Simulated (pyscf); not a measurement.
This saddle point was located with ωB97X-D3(BJ)/def2-SVP in PySCF.

```xyz
8

Cl    -0.0179     0.7924     1.0841
In     0.9366     0.8675    -1.2557
Cl     2.5840     2.4817    -1.2574
Te    -0.6736    -0.9358    -2.0040
Si    -1.4225    -1.0952     0.7837
H     -0.5694    -2.3009     0.8923
H     -2.7582    -1.2882     0.1555
H     -1.8117    -0.7303     2.1827
```
Charge 0, spin multiplicity 1.

Surface: singlet, charge 0. Lowest wavenumbers (cm⁻¹): 270i, 42, 76, 83, 118.

Q: Name the species on either side of this saddle.

A: H₃Si–Te–In(Cl)–Cl <-> H₃Si–Cl + Cl–In=Te, an elimination read from left to right: Cl–In, Si–Te broken and Cl–Si formed. At ωB97M-D3(BJ)/def2-TZVP it lies +33.6 kcal/mol from the left side and +10.1 kcal/mol from the right (each side as separated species at their lowest minima found). On the product side the descent ends in a bound adduct, 8.1 kcal/mol under the separated species and 12.0 kcal/mol under the saddle at ωB97X-D3(BJ)/def2-TZVP. One saddle was located; it need not be the lowest between these sides. Elements past Kr carry the def2 core potentials, without spin-orbit coupling.
